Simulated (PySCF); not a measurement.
Gas-phase reaction: borazine → 3 BH + 3 NH

Computed with PySCF and rigid-rotor harmonic-oscillator thermochemistry at 1 bar. † marks an energy on the PBE0/def2-TZVP geometry and frequencies; other levels use their own. MP2 and CCSD(T) freeze the core. 6-31G* has spherical d functions here. Open shells (unrestricted): NH (multiplicity 3); the rest are closed-shell singlets. B3LYP is the form with VWN-RPA correlation. MP2 isn't extrapolated to the basis-set limit. CCSD(T) isn't extrapolated to the basis-set limit.

| level | ΔH°(298 K), kJ |
|---|---|
| B3LYP/6-31G* | 2913 |
| CCSD(T)/def2-SVP† | (withheld) |
| HF/6-31G* | (withheld) |
| MP2/def2-SVP† | 3007 |
| PBE/def2-SVP | 3113 |
| PBE0/def2-SVP† | (withheld) |
| PBE0/def2-TZVP | 2976 |

Fill in the missing entries.


- CCSD(T)/def2-SVP†, ΔH°(298 K), kJ: 2819
- HF/6-31G*, ΔH°(298 K), kJ: 2297
- PBE0/def2-SVP†, ΔH°(298 K), kJ: 3062
